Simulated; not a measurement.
# NaGeH3 (model cell, started as cubic perovskite with Ge in the octahedra): following an unstable mode, part 3 of 3

Which phase does NaGeH3 (model cell, started as cubic perovskite with Ge in the octahedra) fall into along its unstable mode, and how much energy does it gain?

DFT PBE, scalar-relativistic, plane waves, PAW.

So far, highest frequency on the path or at a solved wavevector (cm⁻¹): step 2 (response at finite wavevector) 1145. Also lowest frequency on the path (cm⁻¹): step 2 -1413.

The structure was built from a prototype and need not be the compound's stable phase.

### 6. Relaxation from the frozen mode

Starting from the lowest point found, all atoms and the cell are let go, so that strain and other modes of the same symmetry can join in.

File input.yaml:

```yaml
crystal:
  lattice:
    - [-3.9232438297, 0.0, 0.0]
    - [0.0, 0.0, -7.8464876594]
    - [0.0, -7.8464876594, -3.9232438297]
  atoms:
    - { symbol: Na, position: [0.0, 0.25, 0.5] }
    - { symbol: Na, position: [0.0, 0.75, 0.5] }
    - { symbol: Na, position: [0.0, 0.0, 1.0] }
    - { symbol: Na, position: [0.0, 0.5, 1.0] }
    - { symbol: Ge, position: [0.4991236441, 0.625, 0.25] }
    - { symbol: Ge, position: [0.5008763559, 0.125, 0.25] }
    - { symbol: Ge, position: [0.5008763559, 0.375, 0.75] }
    - { symbol: Ge, position: [0.4991236441, 0.875, 0.75] }
    - { symbol: H, position: [0.5, 0.875, 0.25] }
    - { symbol: H, position: [0.5, 0.375, 0.25] }
    - { symbol: H, position: [0.5, 0.625, 0.75] }
    - { symbol: H, position: [0.5, 0.125, 0.75] }
    - { symbol: H, position: [0.4992192835, 0.75, 0.0] }
    - { symbol: H, position: [0.5007807165, 0.25, 0.0] }
    - { symbol: H, position: [0.5, 0.5, 0.5] }
    - { symbol: H, position: [0.5, 0.0, 0.5] }
    - { symbol: H, position: [1.0815651573, 0.625, 0.25] }
    - { symbol: H, position: [0.9184348427, 0.125, 0.25] }
    - { symbol: H, position: [0.9184348427, 0.375, 0.75] }
    - { symbol: H, position: [1.0815651573, 0.875, 0.75] }
kpoints:
  mp_grid: { grid: [10, 6, 6] }
hamiltonian:
  xc: pbe
scf:
  occupations: { method: methfessel_paxton, width: 0.2 }
output:
  forces: true
  stress: true
  eigenvalues: true
relax:
  adjacent_minimum: "off"
  f_tol: 0.002
  max_steps: 120
  cell: { stress_tol: 0.03 }
```

Command:

```console
> dft run input.yaml --threads 8 --pin off --max-ram 14336MiB --backend cpu --events-out ev --progress --plain --runs-dir out
```

Numbers of over 12 decimals in the logs are rounded to 6 here.

What it wrote:

```text
[...]
Crystal: 20 atoms, lattice volume = 241.544 Å³
Basis set: ecut = 420 eV, 4707 PW (Γ), exchange–correlation on 54×108×120 points (8 copies of the dense FFT grid, shifted against one another)
Bands: 72, of which v1, the nominal top of the filled ones, is band 52 counted from 1 (51 counted from 0)
Symmetry: 8 space group operations
[...]
k-points: 78 of 360
[...]
SCF iter   1: F=—  HF=-23313.153521 eV  |F-HF|=—  |Δ(HF+E_count)|=         —  Δρ=3.66e-3  dr2=5.24e-2  ethr=1.77e-3  ⟨swp⟩=9.2  Hψ=24701  notcnv=0  defer=6
[...]
SCF iter   9: F=-23313.134831 eV  HF=-23313.134831 eV  |F-HF|=6.30e-8  |Δ(HF+E_count)|=   1.60e-8  S|Δr|=    0.00e0  Δρ=2.11e-6  dr2=8.38e-8  ethr=9.62e-11  ⟨swp⟩=10.5  Hψ=23683  notcnv=0
SCF 1 converged in 9 iterations: F = -23313.134831 eV  dr2 = 8.38e-8
[...]
relax step   1: F+E_penalty+E_count = -23313.13483114 eV  Δ(F+E_penalty+E_count) = +0.000e0 eV  max|allowed force component| = 4.297e-1 eV/Å  Δτ_max = 0.0000 Å  P = +1.516 GPa  Ω = 241.544 Å³  (9 SCF iters, dr2 threshold 1.00e-7 eV, accepted)
Crystal: 20 atoms, lattice volume = 253.012 Å³
Basis set: ecut = 420 eV, 4907 PW (Γ), exchange–correlation on 54×108×120 points (8 copies of the dense FFT grid, shifted against one another)
[...]
SCF iter   8: F=-23313.398564 eV  HF=-23313.398565 eV  |F-HF|=9.38e-7  |Δ(HF+E_count)|=   6.94e-7  S|Δr|=    0.00e0  Δρ=1.44e-5  dr2=1.50e-6  ethr=1.92e-9  ⟨swp⟩=7.3  Hψ=21916  notcnv=0
SCF 2 converged in 8 iterations: F = -23313.398564 eV  dr2 = 1.50e-6
relax step   2: F+E_penalty+E_count = -23313.39856431 eV  Δ(F+E_penalty+E_count) = -2.637e-1 eV  max|allowed force component| = 1.945e-1 eV/Å  Δτ_max = 0.1783 Å  P = -0.107 GPa  Ω = 253.012 Å³  energy of the carried Pulay correction = -7.255e-3 eV  (8 SCF iters, dr2 threshold 2.00e-6 eV, accepted)
Crystal: 20 atoms, lattice volume = 256.247 Å³
Basis set: ecut = 420 eV, 4969 PW (Γ), exchange–correlation on 54×108×120 points (8 copies of the dense FFT grid, shifted against one another)
[...]
SCF iter   8: F=-23313.432934 eV  HF=-23313.432935 eV  |F-HF|=4.26e-7  |Δ(HF+E_count)|=   3.79e-7  S|Δr|=    0.00e0  Δρ=7.36e-6  dr2=6.58e-7  ethr=1.92e-9  ⟨swp⟩=4.7  Hψ=17771  notcnv=0
SCF 3 converged in 8 iterations: F = -23313.432934 eV  dr2 = 6.58e-7
relax step   3: F+E_penalty+E_count = -23313.43293423 eV  Δ(F+E_penalty+E_count) = -3.437e-2 eV  max|allowed force component| = 1.374e-1 eV/Å  Δτ_max = 0.0745 Å  P = -0.300 GPa  Ω = 256.247 Å³  energy of the carried Pulay correction = -9.242e-3 eV  (8 SCF iters, dr2 threshold 2.00e-6 eV, accepted)
[... from here on, the SCF cycles and remarks between the steps are left out ...]
relax step   4: F+E_penalty+E_count = -23313.44598341 eV  Δ(F+E_penalty+E_count) = -1.305e-2 eV  max|allowed force component| = 5.513e-2 eV/Å  Δτ_max = 0.0466 Å  P = -0.165 GPa  Ω = 256.029 Å³  energy of the carried Pulay correction = -9.109e-3 eV  (7 SCF iters, dr2 threshold 1.19e-6 eV, accepted)
relax step   5: F+E_penalty+E_count = -23313.46144690 eV  Δ(F+E_penalty+E_count) = -1.546e-2 eV  max|allowed force component| = 1.011e-1 eV/Å  Δτ_max = 0.1243 Å  P = +0.094 GPa  Ω = 255.042 Å³  energy of the carried Pulay correction = -8.505e-3 eV  (9 SCF iters, dr2 threshold 3.74e-7 eV, accepted)
relax step   6: F+E_penalty+E_count = -23313.46708161 eV  Δ(F+E_penalty+E_count) = -5.635e-3 eV  max|allowed force component| = 3.095e-2 eV/Å  Δτ_max = 0.1354 Å  P = +0.041 GPa  Ω = 253.918 Å³  energy of the carried Pulay correction = -7.814e-3 eV  (9 SCF iters, dr2 threshold 6.38e-7 eV, accepted)
relax step   7: F+E_penalty+E_count = -23313.46837667 eV  Δ(F+E_penalty+E_count) = -1.295e-3 eV  max|allowed force component| = 2.528e-2 eV/Å  Δτ_max = 0.0500 Å  P = +0.008 GPa  Ω = 254.432 Å³  energy of the carried Pulay correction = -8.130e-3 eV  (9 SCF iters, dr2 threshold 1.07e-7 eV, accepted)
relax step   8: F+E_penalty+E_count = -23313.46956077 eV  Δ(F+E_penalty+E_count) = -1.184e-3 eV  max|allowed force component| = 2.210e-3 eV/Å  Δτ_max = 0.0133 Å  P = -0.000 GPa  Ω = 254.302 Å³  energy of the carried Pulay correction = -8.051e-3 eV  (8 SCF iters, dr2 threshold 3.99e-8 eV, accepted)
relax step   9: F+E_penalty+E_count = -23313.46954586 eV  Δ(F+E_penalty+E_count) = +1.491e-5 eV  max|allowed force component| = 2.843e-3 eV/Å  Δτ_max = 0.0021 Å  P = -0.001 GPa  Ω = 254.332 Å³  energy of the carried Pulay correction = -8.069e-3 eV  (8 SCF iters, dr2 threshold 3.05e-10 eV, accepted)
relax step  10: F+E_penalty+E_count = -23313.46955627 eV  Δ(F+E_penalty+E_count) = -1.040e-5 eV  max|allowed force component| = 2.546e-4 eV/Å  Δτ_max = 0.0012 Å  P = -0.000 GPa  Ω = 254.324 Å³  energy of the carried Pulay correction = -8.064e-3 eV  (7 SCF iters, dr2 threshold 5.05e-10 eV, accepted)
relax step  11: F+E_penalty+E_count = -23313.48170583 eV  Δ(F+E_penalty+E_count) = -1.215e-2 eV  max|allowed force component| = 4.141e-4 eV/Å  Δτ_max = 0.0000 Å  P = +0.048 GPa  Ω = 254.324 Å³  stress off target by 1.11e-1 GPa  SCF on the basis re-selected at this cell (its energy is not comparable with the rows above)  (10 SCF iters)
relax step  12: F+E_penalty+E_count = -23313.48153184 eV  Δ(F+E_penalty+E_count) = +1.740e-4 eV  max|allowed force component| = 1.509e-3 eV/Å  Δτ_max = 0.0044 Å  P = -0.013 GPa  Ω = 254.919 Å³  energy of the carried Pulay correction = -3.582e-4 eV  (6 SCF iters, dr2 threshold 3.08e-8 eV, accepted)
[...]
SCF iter   7: F=-23313.481874 eV  HF=-23313.481874 eV  |F-HF|=1.09e-11  |Δ(HF+E_count)|=  1.46e-11  S|Δr|=    0.00e0  Δρ=7.08e-8  dr2=1.66e-11  ethr=1.00e-12  ⟨swp⟩=5.8  Hψ=17590  notcnv=0
SCF 13 converged in 7 iterations: F = -23313.481874 eV  dr2 = 1.66e-11
relax step  13: F+E_penalty+E_count = -23313.48187366 eV  Δ(F+E_penalty+E_count) = -3.418e-4 eV  max|allowed force component| = 1.496e-3 eV/Å  Δτ_max = 0.0000 Å  P = -0.013 GPa  Ω = 254.919 Å³  stress off target by 1.52e-2 GPa  SCF on the basis re-selected at this cell (its energy is not comparable with the rows above)  (7 SCF iters)
[...]
SCF converged after 7 iterations
[...]
Free energy (F): -23313.481874 eV
[...]
Internal energy: -23313.483362 eV  (E = F + TS)
E sigma→0 (E₀):  -23313.482246 eV
Entropy (-TS):   0.001489 eV (0.074 meV/atom)
Fermi energy:    5.150834 eV
Step filling:    the computed levels leave a gap of 0.0072 eV = 0.0 smearing widths at the electron count; against every level under it full and every level over it empty, smearing changes F+E_penalty+E_count by -0.166 meV and its σ→0 estimate by -0.539 meV
[...]
--- Forces (eV/Å), atoms counted from 1 ---
  atom   1  Na     0.00000000    -0.00000000     0.00000000
  atom   2  Na    -0.00000000     0.00000000     0.00000000
  atom   3  Na     0.00000000     0.00000000     0.00000000
  atom   4  Na     0.00000000     0.00000000     0.00000000
  atom   5  Ge     0.00149619    -0.00059872     0.00000000
  atom   6  Ge    -0.00149619    -0.00059872     0.00000000
  atom   7  Ge    -0.00149619     0.00059872     0.00000000
  atom   8  Ge     0.00149619     0.00059872    -0.00000000
  atom   9  H     -0.00000000     0.00014146     0.00000000
  atom  10  H      0.00000000     0.00014146     0.00000000
  atom  11  H      0.00000000    -0.00014146     0.00000000
  atom  12  H      0.00000000    -0.00014146     0.00000000
  atom  13  H      0.00011862    -0.00000000     0.00000000
  atom  14  H     -0.00011862     0.00000000     0.00000000
  atom  15  H      0.00000000     0.00000000     0.00000000
  atom  16  H      0.00000000     0.00000000     0.00000000
  atom  17  H     -0.00117712     0.00037654    -0.00000000
  atom  18  H      0.00117712     0.00037654    -0.00000000
  atom  19  H      0.00117712    -0.00037654    -0.00000000
  atom  20  H     -0.00117712    -0.00037654    -0.00000000
  max |Σ_I F_I| component: 4.34e-19 eV/Å
--- Stress (GPa, compression-positive) ---
       -0.013690       0.000000      -0.000000
        0.000000      -0.010054       0.000000
       -0.000000       0.000000      -0.015215
  P = ⅓ Tr σ = -0.0130 GPa (-0.130 kbar)
--- Band table (eV; the first three rows and the last of 78) ---
  k-point 0: bands = [... 48 lower, 2.6887, 3.0989, 4.6711, 5.0988, 5.1680, 5.1725, 5.8322, 6.2582, ... 16 higher]
  k-point 1: bands = [... 48 lower, 2.7026, 3.3316, 4.5984, 4.7631, 5.2050, 5.4013, 5.7775, 6.4281, ... 16 higher]
  k-point 2: bands = [... 48 lower, 2.6881, 4.0951, 4.4289, 4.7222, 5.3102, 5.6033, 5.6380, 5.9958, ... 16 higher]
  k-point 77: bands = [... 48 lower, 1.4016, 1.5242, 2.0978, 4.3161, 6.1410, 6.1475, 6.9130, 6.9597, ... 16 higher]
--- Relaxed structure (11 steps of the walk, 11 accepted, 2 SCFs on fresh bases) ---
  F+E_penalty+E_count = -23313.48187366 eV   max|allowed force component| = 1.496e-3 eV/Å   (the final SCF, on the basis selected at the relaxed cell)
  cell:  # Å, volume = 254.9187 Å³
    - [-4.218261, 0.0, 0.0]
    - [0.0, 0.0, -7.762982]
    - [0.0, -7.784660, -3.881491]
  atoms:
    - { symbol: Na, position: [9.362338493130102e-19, 0.250000, 0.500000] }
    - { symbol: Na, position: [9.362338493130102e-19, 0.750000, 0.500000] }
    - { symbol: Na, position: [9.3623384931301e-19, -1.6653345369377348e-16, 1.000000] }
    - { symbol: Na, position: [9.362338493130106e-19, 0.500000, 1.000000] }
    - { symbol: Ge, position: [0.557468, 0.624514, 0.250971] }
    - { symbol: Ge, position: [0.442532, 0.124514, 0.250971] }
    - { symbol: Ge, position: [0.442532, 0.375486, 0.749029] }
    - { symbol: Ge, position: [0.557468, 0.875486, 0.749029] }
    - { symbol: H, position: [0.5, 0.874248, 0.251505] }
    - { symbol: H, position: [0.5, 0.374248, 0.251505] }
    - { symbol: H, position: [0.5, 0.625752, 0.748495] }
    - { symbol: H, position: [0.5, 0.125752, 0.748495] }
    - { symbol: H, position: [0.585222, 0.75, 0] }
    - { symbol: H, position: [0.414778, 0.250000, 0] }
    - { symbol: H, position: [0.5, 0.500000, 0.500000] }
    - { symbol: H, position: [0.5, -8.326672684688674e-17, 0.500000] }
    - { symbol: H, position: [1.173531, 0.630849, 0.238301] }
    - { symbol: H, position: [0.826469, 0.130849, 0.238301] }
    - { symbol: H, position: [0.826469, 0.369151, 0.761699] }
    - { symbol: H, position: [1.173531, 0.869151, 0.761699] }
```

Wall time 2.1 min (8 threads of Arm Neoverse V2, shared host); peak memory 1.7 GiB; 16 min of CPU time.

Step by step:

```
step  energy less that of the first step (eV)  largest force component (eV/Å)  pressure (GPa)  volume (Å³)
   1                                   0.0000                          0.4297            1.52       241.54
   2                                  -0.2637                          0.1945           -0.11       253.01
   3                                  -0.2981                          0.1374           -0.30       256.25
   4                                  -0.3112                          0.0551           -0.17       256.03
   5                                  -0.3266                          0.1011            0.09       255.04
   6                                  -0.3323                          0.0309            0.04       253.92
   7                                  -0.3335                          0.0253            0.01       254.43
   8                                  -0.3347                          0.0022            0.00       254.30
   9                                  -0.3347                          0.0028            0.00       254.33
  10                                  -0.3347                          0.0003            0.00       254.32
 11*                                  -0.3469                          0.0004            0.05       254.32
  12                                  -0.3467                          0.0015           -0.01       254.92
 13*                                  -0.3470                          0.0015           -0.01       254.92
```

Relaxation steps marked * repeat the geometry before them on a plane-wave basis chosen anew for their cell, so energy and pressure can jump there.

The run keeps the 8 symmetry operations that it works with, so distortions that break them were not tested.

```
conventional cell, symmetrised  before   after  change
                         a (Å)   7.846   7.763  -1.1 %
                         b (Å)  15.693  15.569  -0.8 %
                         c (Å)   3.923   4.218  +7.5 %
              volume (Å³/atom)   12.08   12.75  +5.5 %
```

The atoms that moved most (Å, as changes of fractional coordinates times the final cell):

```
atom      dx      dy     dz  length
 H18   0.388   0.091  0.000   0.398
 H19   0.388  -0.091  0.000   0.398
 H17  -0.388   0.091  0.000   0.398
 H20  -0.388  -0.091  0.000   0.398
 H14   0.363   0.000  0.000   0.363
 H13  -0.363   0.000  0.000   0.363
 Ge6   0.246  -0.008  0.000   0.246
 Ge7   0.246   0.008  0.000   0.246
```

The relaxed structure:

```
Na Ge H
1.0
    -4.21826    0.00000    0.00000
     0.00000    0.00000   -7.76298
     0.00000   -7.78466   -3.88149
Na Ge H
4 4 12
Direct
  0.00000 0.25000 0.50000
  0.00000 0.75000 0.50000
  0.00000 0.00000 0.00000
  0.00000 0.50000 0.00000
  0.55747 0.62451 0.25097
  0.44253 0.12451 0.25097
  0.44253 0.37549 0.74903
  0.55747 0.87549 0.74903
  0.50000 0.87425 0.25150
  0.50000 0.37425 0.25150
  0.50000 0.62575 0.74850
  0.50000 0.12575 0.74850
  0.58522 0.75000 0.00000
  0.41478 0.25000 0.00000
  0.50000 0.50000 0.50000
  0.50000 0.00000 0.50000
  0.17353 0.63085 0.23830
  0.82647 0.13085 0.23830
  0.82647 0.36915 0.76170
  0.17353 0.86915 0.76170
```

Numbers from this step:

```
pressure        : -0.01299 GPa
volume per atom : 12.75 Å³
```

The distorted start has space group Cmme; the relaxation ends in Cmme.

### 7. What came out

| Property | Result |
| --- | --- |
| unstable mode of the parent | q = (0, 0.25, -0.5), 1352i cm⁻¹ |
| depth at the lowest point sampled | 22.3 meV/atom |
| largest atomic shift at that point | 0.32 Å |
| space group reached (within 0.01 Å) | Cmme |
| energy gained over the parent (first relaxation, on the mesh of the frozen mode) | 39.6 meV/atom |
| volume per atom, phase reached | 12.7 Å³ |

**Reading.** Along this mode the structure falls into Cmme, 39.6 meV/atom below the parent. At the parent's cell the well is 22.31 meV/atom deep on the steps tried, with its lowest point at a shift of 0.32 Å. Relaxing atoms and cell changes the gain by +17.34 meV/atom against the lowest step (energies at zero smearing). The modes of the phase reached were not computed on this path. Of the 5 patterns followed to their end from this parent, this one ends 86.1 meV/atom above the lowest, Cmcm. Another end point lies within 1 meV/atom; how such a difference moves with mesh and cutoff was not tested. Each path keeps the symmetry of its pattern, so a lower phase may lie along a pattern not tried. With no gap, or one that is small against the smearing, the frequencies hang on the k mesh and the smearing, most of all near Kohn anomalies. A phonon run warned that its eigensolver left some bands unconverged in a pass. The starting cell was built on a prototype and not taken from a measurement, so the phase need not exist.

[Logs are printed without paths, hosts, clocks, repeated set-up lines and the standing remarks that a program may print on its own settings, such as how far it seeks lower states.]

[Hosts, paths, dates, database ids (printed as entryN), source tags and the programs' standing remarks are cut or masked in the printed files.]
